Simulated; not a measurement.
# Relaxing random alloy of the zinc-blende GaP-InP line, x = 0.75 (64 atoms), part 3 of 3

How does random alloy of the zinc-blende GaP-InP line, x = 0.75 (64 atoms) relax, and what do bonds, charges and levels look like afterwards?

Kohn-Sham DFT, PBE, PAW (set soft_2), plane waves.

The cell: 8 Ga, 32 P and 24 In. The host structure and its lattice constant were typed by rule, without a check against the phase diagram. Only the Γ point is sampled in the main run, in a cell whose shortest periodic width is 12 Å.

So far. Step 3 (Cell and atoms relaxed): The relaxation changed the energy by -41.0 meV/atom, and atoms moved by 0.11 Å r.m.s., 0.20 Å at most. Step 6 (K-mesh 2×2×2): Forces differ from those of the single point at the relaxed geometry by 6.2 meV/Å r.m.s.; the energy by -62 meV/atom, the pressure by -0.11 GPa and the gap by +0.016 eV. It took 4.4 min and 8 cycles; the reference's time can't be set against it, since the two runs asked for unlike analyses.

### 7. Functional HSE06

HSE06 mixes in a quarter of exact exchange at short range, which counters self-interaction, at a higher cost.

This step: Kohn-Sham DFT, HSE06, PAW (set soft_2), plane waves.

File input.yaml:

```yaml
crystal:
  lattice:
    - [11.70451, -0.00095, -0.0001]
    - [-0.00095, 11.69248, -0.00221]
    - [-0.0001, -0.00221, 11.68711]
  atoms:
    [... the 64 atom lines of step 5 ...]
kpoints:
  mp_grid: { grid: [1, 1, 1] }
hamiltonian:
  xc: hse06
scf:
  occupations: { method: fermi_dirac, width: 0.025 }
output:
  forces: true
  stress: true
  populations: true
  dos:
    method: { smearing: { sigma: 0.08 } }
    de: 0.05
    projected: { site_lists: { Ga: [Ga], In: [In], P: [P] } }
  eigenvalues: true
```

Started as:

```
dft run input.yaml --threads 4 --pin off --max-ram 8192MiB --backend cpu --events-out ev --progress --plain --runs-dir out
```

Numbers of over 12 decimals in the logs are rounded to 6 here.

Log:

```text
Warning: output.stress: scf.convergence.dr2_threshold = 1e-7 eV (the SCF's general default) is looser than the 1.6e-9 eV advised for a printed stress (1e-10 eV for each atom of the cell: 64, of which 16 are counted). What an SCF threshold leaves in a stress goes as its square root, and in the free energy as the threshold itself, and one threshold admits the most on a small cell: [...]
Warning: output.stress: scf.exx.energy_threshold = 1e-6 eV is looser than the 1.6e-7 eV advised for a stress under a hybrid functional (1e-8 eV for each atom of the cell: 64, of which 16 are counted). Every SCF of the exchange loop can meet its threshold on dr2 while the loop round them stops early: [...]
exact exchange: scf.exx.singularity resolves to wigner_seitz, which cuts the screened interaction at the faces of the exchange supercell's Wigner-Seitz cell, so that each pair interacts once, at the shortest of its separations (the periodic images that this leaves out come, [...]
[...]
Crystal: 64 atoms, lattice volume = 1599.436 Å³
Basis set: ecut = 420 eV, 31377 PW (Γ), exchange–correlation on 160×160×160 points (8 copies of the dense FFT grid, shifted against one another)
Bands: 352, of which v1, the nominal top of the filled ones, is band 288 counted from 1 (287 counted from 0)
Symmetry: 1 space group operations
[...]
k-points: 1
[...]
SCF iter   1: F=—  HF=-188807.734209 eV  |F-HF|=—  |Δ(HF+E_count)|=         —  Δρ=1.41e-3  dr2=2.09e-2  ethr=1.77e-3  ⟨swp⟩=20.0  Hψ=1861  notcnv=3
[...]
SCF iter   4: F=—  HF=-188807.776517 eV  |F-HF|=—  |Δ(HF+E_count)|=   1.44e-3  Δρ=2.02e-4  dr2=7.85e-4  ethr=1.10e-7  ⟨swp⟩=6.0  Hψ=1545  notcnv=0  defer=11
eigensolver tolerance schedule calibrated: the retry pair's looser diagonalisation under-reported the residual by θ = 0.19 (0.16/decade); ethr = c·dr2/N_el runs at the constant in force after the calibration composes with the one it found (an armed cap, an earlier calibration), c = 3.7e-2
SCF iter   5: F=—  HF=-188807.776678 eV  |F-HF|=—  |Δ(HF+E_count)|=   1.61e-4  Δρ=7.26e-5  dr2=2.07e-4  ethr=5.04e-8  ⟨swp⟩=6.0  Hψ=849  notcnv=0  defer=6
SCF iter   6: F=-188807.776666 eV  HF=-188807.776677 eV  |F-HF|=1.08e-5  |Δ(HF+E_count)|=   1.96e-6  Δρ=1.84e-5  dr2=1.95e-5  ethr=1.33e-8  ⟨swp⟩=5.0  Hψ=810  notcnv=0  defer=6
SCF 1 stopped early in 6 iterations: F = -188807.776666 eV  dr2 = 1.95e-5
[...]
Exchange kernel: α = 0.2500, screened, ω = 0.2079 Å⁻¹, Wigner–Seitz truncation, v(0) = 970.8081 eV·Å³, q-mesh 1×1×1, nearest image of the exchange supercell L = 11.69 Å, pair-density grid 54×54×54, without the augmentation charges, whose exchange is taken in its separable form (sized by the pseudopotential files, 80×80×80 at the most)
Frozen-core exchange: fock
SCF iter   1: F=—  HF=-188924.603920 eV  |F-HF|=—  |Δ(HF+E_count)|=         —  Δρ=7.45e-3  dr2=4.24e-1  ethr=3.38e-8  ⟨swp⟩=20.0  Hψ=2729  notcnv=3
[...]
SCF iter   7: F=—  HF=-188924.642303 eV  |F-HF|=—  |Δ(HF+E_count)|=   4.01e-3  Δρ=1.35e-4  dr2=1.68e-4  ethr=5.27e-9  ⟨swp⟩=6.0  Hψ=1514  notcnv=0  defer=5
SCF iter   8: F=-188924.642216 eV  HF=-188924.642224 eV  |F-HF|=8.22e-6  |Δ(HF+E_count)|=   7.89e-5  Δρ=2.20e-5  dr2=1.58e-5  ethr=5.27e-9  ⟨swp⟩=4.0  Hψ=1018  notcnv=0
SCF 2 stopped early in 8 iterations: F = -188924.642216 eV  dr2 = 1.58e-5
  Residual-converged pass: ⟨swp⟩=5.0  Hψ=983  notcnv=0  max |occ|·‖R‖ = 5.9e-6 eV (tolerance 6.7e-6 eV)  dr2=1.60e-5  dr2_onsite=1.90e-7  max |Δocc| = 6.9e-19
[...]
hybrid outer 1: dexx = +2.273e-1 eV, tail = 3.64e-4 eV
[...]
Frozen-core exchange: fock
SCF iter   1: F=—  HF=-188924.636322 eV  |F-HF|=—  |Δ(HF+E_count)|=         —  Δρ=4.69e-5  dr2=3.83e-5  ethr=3.16e-7  ⟨swp⟩=15.0  Hψ=968  notcnv=0
[...]
SCF iter   7: F=—  HF=-188924.636330 eV  |F-HF|=—  |Δ(HF+E_count)|=   3.07e-7  Δρ=1.30e-6  dr2=3.76e-8  ethr=1.15e-12 (applied; sched 1.00e-12)  ⟨swp⟩=5.0  Hψ=1239  notcnv=0
SCF iter   8: F=-188924.636330 eV  HF=-188924.636330 eV  |F-HF|=1.80e-9  |Δ(HF+E_count)|=   1.20e-8  Δρ=2.15e-7  dr2=4.83e-9  ethr=1.01e-12 (applied; sched 1.00e-12)  ⟨swp⟩=4.0  Hψ=794  notcnv=0
SCF 3 converged in 8 iterations: F = -188924.636330 eV  dr2 = 4.83e-9
[...]
hybrid outer 2: dexx = +1.211e-5 eV, tail = 1.14e-7 eV, Δε = 3.69e-3 eV (about 8.31e-5 eV left of the loop's levels), ΔF = 4.04e-3 eV/Å (tail 4.33e-4)
[...]
Frozen-core exchange: fock
SCF iter   1: F=—  HF=-188924.636329 eV  |F-HF|=—  |Δ(HF+E_count)|=         —  Δρ=6.73e-7  dr2=8.63e-9  ethr=9.86e-11  ⟨swp⟩=20.0  Hψ=1223  notcnv=6
[...]
SCF iter   2: F=-188924.636329 eV  HF=-188924.636329 eV  |F-HF|=2.18e-9  |Δ(HF+E_count)|=  7.86e-10  Δρ=2.81e-7  dr2=3.75e-9  ethr=2.61e-12 (applied; sched 1.00e-12)  ⟨swp⟩=4.0  Hψ=966  notcnv=0
SCF 4 converged in 2 iterations: F = -188924.636329 eV  dr2 = 3.75e-9
[...]
hybrid SCF converged: 3 outer / 18 inner (+6 warm-up), last move |dexx| = 3.82e-9 eV, tail = 7.98e-9 eV
Stability not checked: this state was not tested for a lower state beside it, because the functional holds exact exchange (a hybrid, or Hartree-Fock), whose exchange loop this test does not read (fock_operator; see scf.lower_state_search)
Free energy (F): -188924.636329 eV
Frozen-core exchange: fock
[...]
Internal energy: -188924.636329 eV  (E = F + TS)
E sigma→0 (E₀):  -188924.636329 eV
Fermi energy:    6.824005 eV
[...]
Σ components = -188924.636329   (vs F -188924.636329, Δ=0.00e0)
--- Forces (eV/Å), atoms counted from 1 ---
  atom   1  Ga     0.00973203     0.00228826    -0.01198818
  atom   2  P     -0.01148487    -0.00707292     0.06463196
  atom   3  In     0.00287620     0.01379771     0.00239285
  atom   4  P     -0.00408306    -0.00286635     0.00634514
[...]
atom  64  P     -0.02327628    -0.02250193     0.02524931
  max |Σ_I F_I| component: 6.60e-6 eV/Å
--- Stress (GPa, compression-positive) ---
       -1.871241      -0.007415      -0.009731
       -0.007415      -1.870717       0.005546
       -0.009731       0.005546      -1.869113
  P = ⅓ Tr σ = -1.8704 GPa (-18.704 kbar)
--- Band table (eV) ---
[...]
--- Löwdin populations: 64 sites ---
  site symbol       q [e]
     0     Ga     12.8620
     1      P      5.2026
     2     In     12.6358
[...]
63      P      5.2589
  spilling = 0.002461 (of n_electrons = 576.000000)
```

Wall time 7.8 min (4 threads of Arm Neoverse V2, shared host); peak memory 4.4 GiB; 30 min of CPU time.

The program notes that the exchange threshold is loose for the stress and the SCF threshold is loose for the stress.

Geometry and reference: those of the single point at the relaxed geometry.

Forces differ from those of the single point at the relaxed geometry by 20 meV/Å r.m.s.; the pressure by -1.9 GPa and the gap by +0.84 eV. It took 7.8 min and 24 cycles; the reference's time can't be set against it, since the two runs asked for unlike analyses.

Numbers from this run:

| Item | Value |
| --- | --- |
| free energy | -188924.6363 eV |
| free energy per atom | -2951.9474 eV/atom |
| SCF cycles | 24 |
| pressure | -1.87 GPa |
| r.m.s. force component | 0.02048 eV/Å |
| longest force | 0.06852 eV/Å |
| Fermi energy | 6.824 eV |
| gap (highest filled to lowest empty level) | 1.438 eV |
| spilling of the projection | 0.002461 |

Length of the force by element:

| element | coordination | atoms | mean length of the force (eV/Å) | spread | least | most |
| --- | --- | --- | --- | --- | --- | --- |
| Ga | all | 8 | 0.0128 | 0.0033 | 0.0084 | 0.0187 |
| In | all | 24 | 0.0123 | 0.0054 | 0.0045 | 0.0279 |
| P | all | 32 | 0.0428 | 0.0225 | 0.0063 | 0.0685 |

Löwdin charges by element (they lack the spilled electrons, 0.022 e an atom on average):

| element | coordination | atoms | mean charge (e) | spread | least | most |
| --- | --- | --- | --- | --- | --- | --- |
| Ga | all | 8 | 0.132 | 0.0038 | 0.128 | 0.138 |
| In | all | 24 | 0.364 | 0.0034 | 0.357 | 0.371 |
| P | all | 32 | -0.262 | 0.0481 | -0.324 | -0.198 |

Charge against the make-up of the first shell:

| Ga neighbours of P | atoms | mean charge (e) |
| --- | --- | --- |
| 0 | 10 | -0.323 |
| 1 | 12 | -0.261 |
| 2 | 10 | -0.202 |

Density of states as counts of states in windows of 1 eV (from the Fermi level), total and the larger projections:

| from (eV) | to (eV) | total | P p | In p | In s | Ga p | P s |
| --- | --- | --- | --- | --- | --- | --- | --- |
| -14 | -13 | 2.0 | 0.0 | 0.0 | 0.5 | 0.0 | 1.1 |
| -13 | -12 | 12.3 | 0.4 | 2.0 | 1.5 | 0.7 | 6.2 |
| -12 | -11 | 31.9 | 0.8 | 5.2 | 3.4 | 2.1 | 18.1 |
| -11 | -10 | 17.8 | 0.0 | 3.7 | 0.0 | 1.4 | 11.9 |
| -10 | -8 | 0.0 | 0.0 | 0.0 | 0.0 | 0.0 | 0.0 |
| -8 | -7 | 11.6 | 5.4 | 0.6 | 1.9 | 0.2 | 0.2 |
| -7 | -6 | 20.9 | 10.0 | 1.0 | 7.2 | 0.5 | 0.7 |
| -6 | -5 | 17.5 | 8.2 | 1.2 | 5.2 | 0.5 | 1.7 |
| -5 | -4 | 18.1 | 9.9 | 1.3 | 2.7 | 1.3 | 2.1 |
| -4 | -3 | 53.9 | 33.9 | 13.3 | 1.1 | 4.5 | 0.3 |
| -3 | -2 | 25.3 | 18.7 | 4.4 | 0.0 | 1.9 | 0.0 |
| -2 | -1 | 38.7 | 30.3 | 6.5 | 0.0 | 1.3 | 0.0 |
| -1 | 0 | 6.0 | 5.4 | 0.4 | 0.0 | 0.1 | 0.0 |
| 0 | 1 | 2.0 | 0.0 | 0.0 | 0.8 | 0.0 | 0.8 |
| 1 | 2 | 14.4 | 0.9 | 4.2 | 2.3 | 1.5 | 3.6 |
| 2 | 3 | 29.0 | 6.3 | 7.5 | 6.0 | 2.2 | 2.2 |
| 3 | 4 | 25.0 | 6.0 | 5.2 | 4.6 | 1.6 | 3.6 |
| 4 | 5 | 45.3 | 13.0 | 15.6 | 4.0 | 4.1 | 0.2 |

Between -18 and -14 eV lie 320 more states.

The levels nearest the highest filled one (over half full), pooled over k-points and spins:

| level less the highest filled one (eV) | occupation |
| --- | --- |
| -0.920 | 2 |
| -0.882 | 2 |
| -0.867 | 2 |
| -0.0125 | 2 |
| -0.0073 | 2 |
| 0 | 2 |
| 1.44 | 0 |
| 2.06 | 0 |
| 2.14 | 0 |
| 2.18 | 0 |
| 2.20 | 0 |
| 2.39 | 0 |

### 8. Functional r2SCAN (500 eV)

The meta-GGA r2SCAN uses the kinetic energy density as well as the density and its gradient. Besides, the cutoff goes from 420 to 500 eV.

This step: Kohn-Sham DFT, r2SCAN, PAW (set soft_2), plane waves.

input.yaml, as its differences from that of step 7:

```diff
@@ -10,3 +10,3 @@
 hamiltonian:
-  xc: hse06
+  xc: r2scan
 scf:
```

Log:

```text
[...]
Crystal: 64 atoms, lattice volume = 1599.436 Å³
Basis set: ecut = 500 eV, 40651 PW (Γ), exchange–correlation on 360×360×360 points (64 copies of the dense FFT grid, shifted against one another)
Bands: 352, of which v1, the nominal top of the filled ones, is band 288 counted from 1 (287 counted from 0)
Symmetry: 1 space group operations
[...]
k-points: 1
[...]
SCF iter   1: F=—  HF=-189320.397893 eV  |F-HF|=—  |Δ(HF+E_count)|=         —  Δρ=7.42e-3  dr2=4.51e-1  dr2_τ=3.07e-1  ethr=1.77e-3  ⟨swp⟩=8.0  Hψ=1600  notcnv=0  defer=1
[...]
SCF iter   7: F=—  HF=-189320.719180 eV  |F-HF|=—  |Δ(HF+E_count)|=   4.28e-7  Δρ=5.63e-6  dr2=7.72e-7  dr2_τ=1.97e-8  ethr=3.50e-9  ⟨swp⟩=2.0  Hψ=390  notcnv=0  defer=56
SCF iter   8: F=-189320.719180 eV  HF=-189320.719180 eV  |F-HF|=3.03e-8  |Δ(HF+E_count)|=   4.84e-7  Δρ=1.75e-6  dr2=9.08e-8  dr2_τ=1.87e-9  ethr=1.74e-11  ⟨swp⟩=17.0  Hψ=2273  notcnv=0
SCF 1 converged in 8 iterations: F = -189320.719180 eV  dr2 = 9.08e-8
[...]
SCF converged after 8 iterations
Free energy (F): -189320.719180 eV
[...]
Internal energy: -189320.719180 eV  (E = F + TS)
E sigma→0 (E₀):  -189320.719180 eV
Fermi energy:    6.878727 eV
[...]
Σ components = -189320.719180   (vs F -189320.719180, Δ=0.00e0)
--- Forces (eV/Å), atoms counted from 1 ---
  atom   1  Ga     0.01466560     0.00753904    -0.01922360
  atom   2  P     -0.00946163    -0.00306208    -0.01090623
  atom   3  In     0.00208471     0.00938375     0.00099277
  atom   4  P     -0.00243799    -0.00296970     0.00474684
[...]
atom  64  P      0.01725281     0.01809514    -0.02043714
  max |Σ_I F_I| component: 1.57e-6 eV/Å
--- Stress (GPa, compression-positive) ---
       -1.818958      -0.006405      -0.009478
       -0.006405      -1.828423       0.005329
       -0.009478       0.005329      -1.829877
  P = ⅓ Tr σ = -1.8258 GPa (-18.258 kbar)
--- Band table (eV) ---
[...]
--- Löwdin populations: 64 sites ---
  site symbol       q [e]
     0     Ga     12.8838
     1      P      5.1879
     2     In     12.6400
[...]
63      P      5.2489
  spilling = 0.002540 (of n_electrons = 576.000000)
```

It took 58 s on 4 threads; peak memory 4.3 GiB; 3.8 min of CPU time.

Geometry and reference: those of the single point at the relaxed geometry.

Forces differ from those of the single point at the relaxed geometry by 10 meV/Å r.m.s.; the pressure by -1.8 GPa and the gap by +0.44 eV. It took 58 s and 8 cycles; the reference's time can't be set against it, since the two runs asked for unlike analyses.

### 9. Functional PBEsol

PBEsol restores the gradient expansion of exchange for slowly varying densities and usually gives shorter bonds in solids than PBE.

This step: Kohn-Sham DFT, PBEsol, PAW (set soft_2), plane waves.

input.yaml, as its differences from that of step 8:

```diff
@@ -10,3 +10,3 @@
 hamiltonian:
-  xc: r2scan
+  xc: pbesol
 scf:
```

Log:

```text
[...]
Crystal: 64 atoms, lattice volume = 1599.436 Å³
Basis set: ecut = 420 eV, 31377 PW (Γ), exchange–correlation on 160×160×160 points (8 copies of the dense FFT grid, shifted against one another)
Bands: 352, of which v1, the nominal top of the filled ones, is band 288 counted from 1 (287 counted from 0)
Symmetry: 1 space group operations
[...]
k-points: 1
[...]
SCF iter   1: F=—  HF=-186247.745369 eV  |F-HF|=—  |Δ(HF+E_count)|=         —  Δρ=3.50e-3  dr2=2.68e-1  ethr=1.77e-3  ⟨swp⟩=8.0  Hψ=1589  notcnv=0  defer=24
[...]
SCF iter   7: F=—  HF=-186247.612047 eV  |F-HF|=—  |Δ(HF+E_count)|=   8.61e-6  Δρ=5.90e-6  dr2=7.58e-7  ethr=9.56e-10  ⟨swp⟩=3.0  Hψ=607  notcnv=0  defer=56
SCF iter   8: F=-186247.612047 eV  HF=-186247.612047 eV  |F-HF|=1.20e-8  |Δ(HF+E_count)|=   2.98e-7  Δρ=1.73e-6  dr2=7.27e-8  ethr=1.74e-11  ⟨swp⟩=15.0  Hψ=2126  notcnv=0
SCF 1 converged in 8 iterations: F = -186247.612047 eV  dr2 = 7.27e-8
[...]
SCF converged after 8 iterations
Free energy (F): -186247.612047 eV
[...]
Internal energy: -186247.611976 eV  (E = F + TS)
E sigma→0 (E₀):  -186247.612012 eV
Entropy (-TS):   -0.000072 eV (-0.001 meV/atom)
Fermi energy:    6.700512 eV
[...]
Σ components = -186247.612047   (vs F -186247.612047, Δ=0.00e0)
--- Forces (eV/Å), atoms counted from 1 ---
  atom   1  Ga     0.00898374     0.00405719    -0.01060653
  atom   2  P     -0.00988623    -0.00594058     0.01351506
  atom   3  In     0.00286681     0.00850870     0.00221316
  atom   4  P     -0.00698225    -0.00012509     0.00479677
[...]
atom  64  P     -0.00130215     0.00205202     0.00203677
  max |Σ_I F_I| component: 3.63e-6 eV/Å
--- Stress (GPa, compression-positive) ---
       -2.587467       0.000785      -0.006537
        0.000785      -2.588599       0.007087
       -0.006537       0.007087      -2.586987
  P = ⅓ Tr σ = -2.5877 GPa (-25.877 kbar)
--- Band table (eV) ---
[...]
--- Löwdin populations: 64 sites ---
  site symbol       q [e]
     0     Ga     12.9344
     1      P      5.1320
     2     In     12.7114
[...]
63      P      5.1869
  spilling = 0.002310 (of n_electrons = 576.000000)
```

The job ended after 23 s (4 threads; peak memory 1.9 GiB).

Geometry and reference: those of the single point at the relaxed geometry.

Forces differ from those of the single point at the relaxed geometry by 6.3 meV/Å r.m.s.; the pressure by -2.6 GPa and the gap by -0.091 eV.

### 10. Cost against change

Each row is set against the single point at the relaxed geometry (Kohn-Sham DFT, PBE, PAW (set soft_2), plane waves; r.m.s. force component 0.00212 eV/Å). Energies are set beside the reference only for runs with its functional, potentials and electron count. Times are for 4 threads of Arm Neoverse V2, shared host. The reference's time includes grids, which some other runs skip.

| run | Δ force, r.m.s. (meV/Å) | Δ energy (meV/atom) | Δ pressure (GPa) | Δ gap (eV) | cycles | time | host memory (GiB) |
| --- | --- | --- | --- | --- | --- | --- | --- |
| reference | - | - | - | - | 8 | 24 s | 1.9 |
| k-mesh 2×2×2 | 6.17 | -61.9 | -0.114 | 0.0157 | 8 | 4.4 min | 5.7 |
| functional HSE06 | 20.4 | - | -1.87 | 0.843 | 24 | 7.8 min | 4.4 |
| functional r2SCAN (500 eV) | 10.1 | - | -1.82 | 0.442 | 8 | 58 s | 4.3 |
| functional PBEsol | 6.27 | - | -2.59 | -0.0915 | 8 | 23 s | 1.9 |

### 11. Summary of results

| Quantity | Value |
| --- | --- |
| energy change in the relaxation | -41.03 meV/atom |
| r.m.s. displacement | 0.11 Å |
| largest displacement | 0.202 Å |
| free energy per atom | -2950.1219 eV/atom |
| density | 4.469 g/cm³ |
| pressure | -0.0009661 GPa |
| r.m.s. force component | 0.00212 eV/Å |
| gap (highest filled to lowest empty level) | 0.5958 eV |
| wall time of the 7 DFT runs | 15 min |

Relaxation lowers the energy by 41.0 meV/atom and moves atoms by 0.11 Å r.m.s.; the r.m.s. force component goes from 0.47 to 0.0021 eV/Å. Displacements are taken in the final cell, so they leave out its strain. By the final cutoffs no bond was broken or made. The cell shrank by 0.0 % in volume. First to last step the energy falls by 2.626 eV, across changes of basis; the largest move, 0.20 Å, is that of P50. The P-Ga bonds change most in mean length: from 2.535 Å (spread 0.026) to 2.417 Å (spread 0.015). Counting bonds as in the table, all Ga atoms have 4, all In atoms have 4 and all P atoms have 4 bonded neighbours. Between filled and empty levels lie 0.596 eV (at Γ alone); a semilocal functional tends to put such gaps too low.

Among the changes of functional, dispersion, potentials or spin set against this reference, functional HSE06 moves the forces most, by 20 meV/Å r.m.s. The gap changes by +0.84 eV with HSE06.

[Logs are printed without paths, hosts, clocks, repeated set-up lines and the standing remarks that a program may print on its own settings, such as how far it seeks lower states.]

[Hosts, paths, dates, database ids (printed as entryN), source tags and the programs' standing remarks are cut or masked in the printed files.]
